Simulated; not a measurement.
Si, cell Si64, held well above this temperature first [in the run: it was liquid; mean temperature 2126 K (target 2110 K); density 2.46 g/cm³; mean pressure 0.8 GPa against a target of 0; one k-point, which a denser mesh shifts by 0.1 GPa in pressure and 0.10 eV/Å in forces].  Bonds are counted up to Si-Si 3.38 Å.

Problem. What distribution of Si-Si-Si angles does PBE run with an electronic-structure code give?

Solution. mean 98°, standard deviation 33°.
```
angle (°) | p (1/°)
      1.5 |  0.0000
      4.5 |  0.0000
      7.5 |  0.0000
     10.5 |  0.0000
     13.5 |  0.0000
     16.5 |  0.0000
     19.5 |  0.0000
     22.5 |  0.0000
     25.5 |  0.0000
     28.5 |  0.0000
     31.5 |  0.0000
     34.5 |  0.0000
     37.5 |  0.0002
     40.5 | #### 0.0014
     43.5 | ############# 0.0046
     46.5 | ####################### 0.0081
     49.5 | ############################ 0.0101
     52.5 | ############################## 0.0108
     55.5 | ############################# 0.0104
     58.5 | ############################ 0.0101
     61.5 | ########################## 0.0095
     64.5 | ######################### 0.0091
     67.5 | ######################### 0.0090
     70.5 | ######################## 0.0086
     73.5 | ######################### 0.0089
     76.5 | ########################## 0.0093
     79.5 | ########################## 0.0093
     82.5 | ########################## 0.0095
     85.5 | ########################### 0.0097
     88.5 | ########################### 0.0099
     91.5 | ########################### 0.0098
     94.5 | ########################### 0.0098
     97.5 | ############################ 0.0099
    100.5 | ########################### 0.0098
    103.5 | ########################## 0.0095
    106.5 | ########################## 0.0095
    109.5 | ########################## 0.0092
    112.5 | ######################### 0.0091
    115.5 | ######################## 0.0088
    118.5 | ####################### 0.0083
    121.5 | ####################### 0.0082
    124.5 | ##################### 0.0077
    127.5 | ##################### 0.0075
    130.5 | #################### 0.0072
    133.5 | ################### 0.0068
    136.5 | ################## 0.0065
    139.5 | ################# 0.0062
    142.5 | ################ 0.0059
    145.5 | ############### 0.0054
    148.5 | ############## 0.0051
    151.5 | ############ 0.0044
    154.5 | ########### 0.0040
    157.5 | ########## 0.0037
    160.5 | ######### 0.0033
    163.5 | ######## 0.0028
    166.5 | ###### 0.0023
    169.5 | ##### 0.0018
    172.5 | #### 0.0013
    175.5 | ## 0.0008
    178.5 | # 0.0003
```
